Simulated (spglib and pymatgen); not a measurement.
Space group P6₃/mmc (No. 194); a = 5.421 Å, b = 5.421 Å, c = 13.378 Å, α = 90.00°, β = 90.00°, γ = 120.00°

```json
[
 {"atom": "Sr", "site": "2b", "symmetry": "-6m2", "x": "0.0000", "y": "0.0000", "z": "0.2500"},
 {"atom": "Sr", "site": "4f", "symmetry": "3m.", "x": "0.3333", "y": "0.6667", "z": "0.0898"},
 {"atom": "Mn", "site": "2a", "symmetry": "-3m.", "x": "0.0000", "y": "0.0000", "z": "0.0000"},
 {"atom": "Mn", "site": "4f", "symmetry": "3m.", "x": "0.6667", "y": "0.3333", "z": "0.1558"},
 {"atom": "O", "site": "6h", "symmetry": "mm2", "x": "0.5144", "y": "0.0288", "z": "0.2500"},
 {"atom": "O", "site": "12k", "symmetry": ".m.", "x": "0.3293", "y": "0.1647", "z": "0.0811"}
]
```

Primitive lattice vectors (Å):
```
 5.4214   0.0000   0.0000
-2.7107   4.6951   0.0000
 0.0000   0.0000  13.3775
```

### Question
Give the reciprocal lattice vectors (with 2π) and the volume of the Brillouin zone.

### Answer
rows in 1/Å:
```
1.1590  0.6691  0.0000
0.0000  1.3382  0.0000
0.0000  0.0000  0.4697
```

Zone volume 0.7285 Å⁻³.

### Question
How many irreducible k-points remain of a Γ-centred 5×5×2 mesh, with time reversal?

### Answer
10 of 50.

### Question
Which high-symmetry points and path would a band plot use?

### Answer
Several could match; the one computed here: the path of Hinuma et al. (seekpath, lattice type hP2): Γ–M, M–K, K–Γ, Γ–A, A–L, L–H, H–A, L–M, H–K.

| point | k1 | k2 | k3 |
|---|---|---|---|
| Γ | 0.0000 | 0.0000 | 0.0000 |
| M | 0.5000 | 0.0000 | 0.0000 |
| K | 0.3333 | 0.3333 | 0.0000 |
| A | 0.0000 | 0.0000 | 0.5000 |
| L | 0.5000 | 0.0000 | 0.5000 |
| H | 0.3333 | 0.3333 | 0.5000 |

The structure is the DFT-relaxed one (GGA, GGA+U or r2SCAN) of Materials Project entry mp-1193101. (spglib and pymatgen; tolerance 0.01 Å.)
